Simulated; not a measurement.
Worked example: self-consistent single point of the (111) slab of Cu (cut from a parent of space group no. 225; 5 atoms in the cell) in the unnamed code.

Computed with PBE (plane waves, PAW; the unnamed code).

The change in words: vacuum of 5 angstrom (first run: 14 Å). Reference geometry:
```
Cu
1.0
    2.56031     0.00000     0.00000
    1.28016     2.21730     0.00000
    0.00000     0.00000    22.36192
Cu
5
Direct
  0.00000   0.00000   0.31303
  0.33333   0.33333   0.40652
  0.66667   0.66667   0.50000
  0.00000   0.00000   0.59349
  0.33333   0.33333   0.68697
```

Reference input (self-consistent single point, DFT, PBE, plane waves, default PAW files): basis.ecutwfc = 30.9 Ry; kpoints.mp_grid.grid = 13 13 1; hamiltonian.xc = pbe; hamiltonian.pseudopotentials = {kind: paw} (the program's default PAW files); scf.occupations.method = gaussian; scf.occupations.width = 0.0073 Ry. This run's input differs from it in these lines:

Input for the unnamed code:
```diff
@@ -5,9 +5,9 @@
     - [1.280157, 2.217296, 0.000000]
-    - [0.000000, 0.000000, 22.361919]
+    - [0.000000, 0.000000, 13.361927]
   atoms:
-    - { symbol: Cu, position: [0.000000, 0.000000, 0.313032] }
-    - { symbol: Cu, position: [0.333333, 0.333333, 0.406517] }
-    - { symbol: Cu, position: [0.666667, 0.666667, 0.500002] }
-    - { symbol: Cu, position: [0.000000, 0.000000, 0.593487] }
-    - { symbol: Cu, position: [0.333333, 0.333333, 0.686968] }
+    - { symbol: Cu, position: [0.000000, 0.000000, 0.187099] }
+    - { symbol: Cu, position: [0.333333, 0.333333, 0.343551] }
+    - { symbol: Cu, position: [0.666667, 0.666667, 0.500003] }
+    - { symbol: Cu, position: [0.000000, 0.000000, 0.656456] }
+    - { symbol: Cu, position: [0.333333, 0.333333, 0.812901] }
 basis:
```

The program printed (abridged):

```
SCF iter   1: F=—  HF=-33124.982023 eV  |F-HF|=—  |Δ(HF+E_count)|=         —  Δρ=2.38e-3  dr2=6.33e-2  ethr=1.77e-3  ⟨swp⟩=5.9  Hψ=4041  notcnv=0  defer=23
all-band conjugate gradients solve this SCF's bands
preconditioner: auto → LDOS
SCF iter   2: F=—  HF=-33124.981204 eV  |F-HF|=—  |Δ(HF+E_count)|=   8.19e-4  Δρ=5.05e-3  dr2=3.42e-2  ethr=6.66e-5  ⟨swp⟩=2.0  Hψ=1993  notcnv=0  defer=52
   [... lines left out ...]
SCF iter   5: F=—  HF=-33124.975616 eV  |F-HF|=—  |Δ(HF+E_count)|=   3.26e-5  Δρ=1.79e-4  dr2=1.99e-5  ethr=4.01e-7  ⟨swp⟩=2.0  Hψ=1628  notcnv=0  defer=52
SCF iter   6: F=—  HF=-33124.975615 eV  |F-HF|=—  |Δ(HF+E_count)|=   8.55e-7  Δρ=1.38e-4  dr2=9.38e-6  ethr=2.10e-8  ⟨swp⟩=2.0  Hψ=2125  notcnv=0  defer=52
SCF iter   7: F=—  HF=-33124.975615 eV  |F-HF|=—  |Δ(HF+E_count)|=   3.09e-7  Δρ=3.20e-5  dr2=6.11e-7  ethr=9.87e-9  ⟨swp⟩=2.0  Hψ=1628  notcnv=0  defer=52
SCF iter   8: F=-33124.975615 eV  HF=-33124.975615 eV  |F-HF|=3.62e-8  |Δ(HF+E_count)|=   1.98e-7  Δρ=9.22e-6  dr2=4.21e-8  ethr=1.05e-10  ⟨swp⟩=10.9  Hψ=5722  notcnv=0
SCF 1 converged in 8 iterations: F = -33124.975615 eV  dr2 = 4.21e-8
Free energy (F): -33124.975615 eV
Internal energy: -33124.969593 eV  (E = F + TS)
E sigma→0 (E₀):  -33124.972604 eV
Entropy (-TS):   -0.006022 eV (-1.204 meV/atom)
Fermi energy:    12.099728 eV
--- Forces (eV/Å), atoms counted from 1 ---
  atom   1  Cu     0.00000000     0.00000000    -0.01503263
  atom   2  Cu    -0.00000000    -0.00000000    -0.04750222
  atom   3  Cu     0.00000000    -0.00000000     0.00000000
  atom   4  Cu     0.00000000     0.00000000     0.04750222
  atom   5  Cu    -0.00000000    -0.00000000     0.01503263
--- Stress (GPa, compression-positive) ---
       -2.150537      -0.000000      -0.000000
       -0.000000      -2.150537       0.000000
       -0.000000       0.000000      -0.178775
  P = ⅓ Tr σ = -1.4933 GPa (-14.933 kbar)
  The stress holds the Pulay correction. Without it, at fixed plane waves, as pw.x and ABINIT print it: P = -1.5899 GPa
```

The run converged in 8 iterations. Against the reference run the free energy goes down by 4.8 meV/atom and the largest force goes from 0.041 to 0.048 eV/Å.

The starting cell has typed, rounded lattice constants, without a prior relaxation at this level. The slab is cut from that crystal, and its faces are unrelaxed. Its lattice was rescaled by up to half a per cent. Spin polarisation is off.
